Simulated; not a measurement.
# the C face of 3C-SiC(111): modes of surface species, part 3 of 3

Aim: bond lengths and vibrational modes of species bound on the C face of 3C-SiC(111).

DFT PBE, scalar-relativistic, plane waves, PAW; PAW set soft_1.

So far. Step 5 (Letting the atoms settle: OH): The largest force component left on a free atom is 1.5 meV/Å. Step 6 (Force constants among chosen sites: OH): The highest mode of the block lies at 3556.4 cm⁻¹; the acoustic sum rule moved it by 0.0 cm⁻¹.

### Step 7. Letting the atoms settle: CH3

The slab carries CH3. Its plane takes the lattice constant of the bulk relaxed at this level. The lowest layers and the H atoms that close the back face are held, and the other atoms relax. The program lengthens the typed cell of 29.2 Å along the normal to 52.0 Å, as its cut-off of the electrostatics needs, and moves no atom.

System of this step: CH3 on the C face of 3C-SiC(111). The cell holds 15 atoms: 5 Si, 6 C and 4 H. Its edges and angles: a = 3.097 Å, b = 3.097 Å, c = 52.048 Å, α = 90.0°, β = 90.0°, γ = 120.0°. It derives from SiC. Vacuum lies along c.

The input, input.yaml:

```yaml
crystal:
  lattice:
    - [3.0968445599, 0.0, 0.0]
    - [-1.54842228, 2.6819456003, 0.0]
    - [0.0, 0.0, 29.1567164674]
  atoms:
    - { symbol: Si, position: [0.0, 0.0, 0.309011] }
    - { symbol: C, position: [0.333333, 0.666667, 0.330692] }
    - { symbol: Si, position: [0.333333, 0.666667, 0.395734] }
    - { symbol: C, position: [0.666667, 0.333333, 0.417415] }
    - { symbol: Si, position: [0.666667, 0.333333, 0.482457] }
    - { symbol: C, position: [0.0, 0.0, 0.504138] }
    - { symbol: Si, position: [0.0, 0.0, 0.56918] }
    - { symbol: C, position: [0.333333, 0.666667, 0.590861] }
    - { symbol: Si, position: [0.333333, 0.666667, 0.655903] }
    - { symbol: C, position: [0.666667, 0.333333, 0.677584] }
    - { symbol: H, position: [0.0, 0.0, 0.257795] }
    - { symbol: C, position: [0.666667, 0.333333, 0.729143] }
    - { symbol: H, position: [0.051453, 0.517861, 0.742205] }
    - { symbol: H, position: [0.482137, 0.53359, 0.742205] }
    - { symbol: H, position: [0.466412, 0.948547, 0.742205] }
  periodic: [true, true, false]
kpoints:
  mp_grid: { grid: [10, 10, 1] }
hamiltonian:
  xc: pbe
  pseudopotentials: { kind: paw, paw: { folder: soft_1 } }
scf:
  occupations: { method: gaussian, width: 0.03 }
output:
  forces: true
  eigenvalues: true
relax:
  adjacent_minimum: "off"
  f_tol: 0.003
  max_steps: 120
  constraints: [{ sites: [0, 1, 10] }]
```

Run with:

```console
dft run input.yaml --threads 8 --pin off --max-ram 20480MiB --backend cpu --events-out ev --progress --plain --runs-dir out
```

Numbers of over 12 decimals in the logs are rounded to 6 here.

What it wrote:

```text
[...]
Crystal: 15 atoms, lattice volume = 432.285 Å³
Basis set: ecut = 420 eV, 8417 PW (Γ), exchange–correlation on 48×48×720 points (8 copies of the dense FFT grid, shifted against one another)
Bands: 39, of which v1, the nominal top of the filled ones, is band 24 counted from 1 (23 counted from 0)
Symmetry: 3 space group operations
[...]
k-points: 18 of 100 (time reversal used)
[...]
- { symbol: C, position: [0.333333, 0.666667, 0.330962] }
    - { symbol: Si, position: [0.333333, 0.666667, 0.367342] }
    - { symbol: C, position: [0.666667, 0.333333, 0.379821] }
    - { symbol: H, position: [3.38514864485609e-17, -4.17772531453582e-17, 0.144415] }
    - { symbol: C, position: [0.666667, 0.333333, 0.409898] }
    - { symbol: H, position: [-0.015440, 0.326309, 0.418012] }
    - { symbol: H, position: [0.673691, 0.658251, 0.418012] }
    - { symbol: H, position: [0.341749, 1.015440, 0.418012] }
[key lines of the parts left out:]
SCF converged after 2 iterations
Free energy (F): -4749.807654 eV
Fermi energy:    -3.848919 eV
```

Elapsed: 89 s, on 8 threads of Arm Neoverse N1, shared host; peak memory 1.2 GiB; 11 min of CPU time.

The steps of the relaxation:

```tsv
step	energy less that of the first step (eV)	largest force component (eV/Å)
1	0.0000	1.8407
2	-0.3161	0.5565
3	-0.4991	0.9463
4	-0.6572	1.0507
5	-0.3972	3.5595
6	-0.6848	0.1326
7	-0.6862	0.0205
8	-0.6862	0.0012
9	-0.6862	0.0012
```

Relaxation step 5 was tried and not accepted.

Forces are held to the 3 operations that the run works with; a distortion that breaks them can't arise in this run.

The atoms that moved most (Å):

```tsv
atom	dx	dy	dz	length
H15	-0.490	0.179	0.116	0.534
H14	0.400	0.334	0.116	0.534
H13	0.089	-0.514	0.116	0.534
C12	0.000	0.000	0.075	0.075
C10	0.000	0.000	0.013	0.013
```

The largest force component left on a free atom is 1.2 meV/Å.

### Step 8. Modes of the chosen sites: CH3

Only 9 sites are displaced (4 C, 2 Si and 3 H), with their periodic images, and all others stay at rest.

The input, input.yaml:

```yaml
crystal:
  lattice:
    - [3.0968442942, 0.0, 0.0]
    - [-1.5484221471, 2.6819458304, 0.0]
    - [0.0, 0.0, 52.0476100479]
  atoms:
    - { symbol: Si, position: [0.0, 0.0, 0.1731058564] }
    - { symbol: C, position: [0.3333333333, 0.6666666667, 0.1852514049] }
    - { symbol: Si, position: [0.3333333333, 0.6666666667, 0.2216526698] }
    - { symbol: C, position: [0.6666666667, 0.3333333333, 0.2337916931] }
    - { symbol: Si, position: [0.6666666667, 0.3333333333, 0.2702301142] }
    - { symbol: C, position: [0.0, 0.0, 0.2823835535] }
    - { symbol: Si, position: [0.0, 0.0, 0.3188169081] }
    - { symbol: C, position: [0.3333333333, 0.6666666667, 0.3309615758] }
    - { symbol: Si, position: [0.3333333333, 0.6666666667, 0.3673422439] }
    - { symbol: C, position: [0.6666666667, 0.3333333333, 0.3798211584] }
    - { symbol: H, position: [0.0, 0.0, 0.1444150022] }
    - { symbol: C, position: [0.6666666667, 0.3333333333, 0.4098983416] }
    - { symbol: H, position: [-0.0154400216, 0.3263088763, 0.4180117306] }
    - { symbol: H, position: [0.6736911237, 0.6582511022, 0.4180117306] }
    - { symbol: H, position: [0.3417488978, 1.0154400216, 0.4180117306] }
  periodic: [true, true, false]
kpoints:
  mp_grid: { grid: [10, 10, 1] }
hamiltonian:
  xc: pbe
  pseudopotentials: { kind: paw, paw: { folder: soft_1 } }
scf:
  occupations: { method: gaussian, width: 0.03 }
output:
  eigenvalues: true
phonons:
  method: fd
  supercell: [1, 1, 1]
  displaced_sites: [5, 6, 7, 8, 9, 11, 12, 13, 14]
  rigid_motions: translations
```

What it wrote:

```text
[...]
Crystal: 15 atoms, lattice volume = 432.285 Å³
Basis set: ecut = 420 eV, 8417 PW (Γ), exchange–correlation on 48×48×720 points (8 copies of the dense FFT grid, shifted against one another)
Bands: 39, of which v1, the nominal top of the filled ones, is band 24 counted from 1 (23 counted from 0)
Symmetry: 3 space group operations
k-points: 18 of 100 (time reversal used)
[...]
k-point 17: bands = [... 20 lower, -7.5442, -7.4972, -7.3268, -6.9057, -0.9877, -0.9032, -0.1860, -0.1676, ... 11 higher]
  ° read free of the cell's end (the report's vacuum.weakly_bound_levels)
[...]
transpose residual: 7.5e-4 eV/Å²
[...]
unstable modes among the named sites: 0
[...]
zero-point energy: 1.585612 eV/cell   skipped modes (ω ≤ 0): 0
[...]
[key lines of the parts left out:]
SCF converged after 15 iterations
Free energy (F): -4749.807654 eV
Fermi energy:    -3.848920 eV
```

Wall time 5.1 min (8 threads); peak memory 1.5 GiB.

The other atoms of the cell are at rest; shares are of the kinetic energy, a minus sign marks an imaginary mode, and where like sites share a mode the one named is one choice of several. Modes of the displaced sites:

```tsv
mode	frequency (cm⁻¹)	share of C (%)	share of Si (%)	share of H (%)	site with the largest share	its share (%)
1	72.0	54	31	15	C12	40
2	72.0	54	31	15	C12	40
3	102.0	41	36	22	Si9	29
4	102.0	41	36	22	Si9	29
5	140.2	47	48	5	Si9	36
6	205.4	29	70	0	Si7	56
7	205.4	29	70	0	Si7	56
8	406.1	40	56	3	Si7	55
9	624.9	41	54	5	Si9	45
10	656.0	100	0	0	C6	99
11	656.0	100	0	0	C6	99
12	701.2	52	32	16	C10	46
13	701.2	52	32	16	C10	46
14	737.0	1	0	99	H13	33
15	761.4	71	28	1	C8	69
16	761.4	71	28	1	C8	69
17	834.3	89	11	0	C6	69
18	915.4	75	25	0	C8	55
19	998.4	39	2	59	H13	29
20	998.4	39	2	59	H14	33
21	1003.5	91	6	3	C10	68
22	1413.3	13	0	87	H14	29
23	1491.5	4	0	96	H13	49
24	1491.5	4	0	96	H15	45
25	3122.8	3	0	97	H13	32
26	3202.2	9	0	91	H14	51
27	3202.2	9	0	91	H13	60
```

The same force constants with another mass on the added atoms, against the natural mean mass; listed are the real modes with at least half of their motion on these atoms, followed through small steps of mass, less those that pass through avoided crossings, where the squared overlap of new and old mass-weighted patterns is under 0.8. Modes after a change of mass:

```tsv
substitution	mode	frequency (cm⁻¹)	after (cm⁻¹)	ratio
D for H	19	998.4	859.6	1.161
D for H	20	998.4	859.6	1.161
D for H	23	1491.5	1078.5	1.383
D for H	24	1491.5	1078.5	1.383
D for H	25	3122.8	2244.8	1.391
D for H	26	3202.2	2367.9	1.352
D for H	27	3202.2	2367.9	1.352
```

The highest mode of the block lies at 3202.2 cm⁻¹; the acoustic sum rule moved it by 0.0 cm⁻¹.

### Step 9. The series together

The members are set side by side, also those not shown above.

The anchoring bond is the shortest distance from the first added atom to the slab, and like atoms elsewhere in the cell can differ; degenerate modes stand as often as they occur. The species side by side:

```tsv
species	coverage (monolayer)	anchoring bond	its length (Å)	highest level (cm⁻¹)	second (cm⁻¹)	third (cm⁻¹)
H	1	H-C	1.106	2949	930.8	893.8
F	1	F-C	1.423	1002	904.5	829.8
OH	1	O-C	1.472	3556	1346	961.1
CH3	1	C-C	1.565	3202	3202	3123
```

### Step 10. Results

```
highest mode of the block of 7 sites, H   : 2948.9 cm⁻¹
highest mode of the block of 6 sites, F   : 1002.0 cm⁻¹
highest mode of the block of 7 sites, OH  : 3556.4 cm⁻¹
highest mode of the block of 9 sites, CH3 : 3202.2 cm⁻¹
```

In words: With H the highest mode of the block lies at 2949 cm⁻¹, 93 % on H. With F the highest mode of the block lies at 1002 cm⁻¹, 67 % on C and 33 % on F. With OH the highest mode of the block lies at 3556 cm⁻¹, 94 % on H. With CH3 the highest mode of the block lies at 3202 cm⁻¹, 91 % on H. With all atoms beyond the displaced ones at rest, modes that spread into the slab are only rough; stretches of light atoms, well above the modes of the substrate atoms, are the least affected. Periodic images of the cell move in phase at the zone centre, so coupling to the images is part of these frequencies. Modes of hydrogen are strongly anharmonic, so measured lines can lie well away from these harmonic values. These are harmonic frequencies at zero temperature: anharmonic shifts, linewidths and thermal expansion are left out.

[Logs are printed without paths, hosts, clocks, repeated set-up lines and the standing remarks that a program may print on its own settings, such as how far it seeks lower states.]

[Hosts, paths, dates, database ids (printed as entryN), source tags and the programs' standing remarks are cut or masked in the printed files.]
